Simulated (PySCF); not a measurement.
Gas-phase reaction: 2 BCl3.NH3 ⇌ 2 BCl3 + 2 H2 + N2H2

Computed with PySCF and rigid-rotor harmonic-oscillator thermochemistry at 1 bar. † marks an energy on the PBE0/def2-TZVP geometry and frequencies; other levels use their own. MP2 freezes the core. All species are closed-shell singlets. Adducts (BCl3.NH3) have no counterpoise correction, and HF, PBE, BLYP, B3LYP and PBE0 lack dispersion. BCl3.NH3: computed as isolated molecules; such fragments, hydroxides, amides, oligomers or adducts are transient or little studied in the gas. MP2 isn't extrapolated to the basis-set limit.

r2SCAN/def2-TZVP† gives ΔH°(298 K) = 482 kJ.

What do MP2/def2-TZVPP†, MP2/def2-SVP†, PBE0/def2-TZVP give?

MP2/def2-TZVPP†: 510 kJ; MP2/def2-SVP†: 496 kJ; PBE0/def2-TZVP: 494 kJ. For scale, ΔH°(298 K) is 482 kJ at this level, 490 kJ at ωB97M-V/def2-TZVP†, and runs from 368 to 588 kJ over the 20 levels computed.
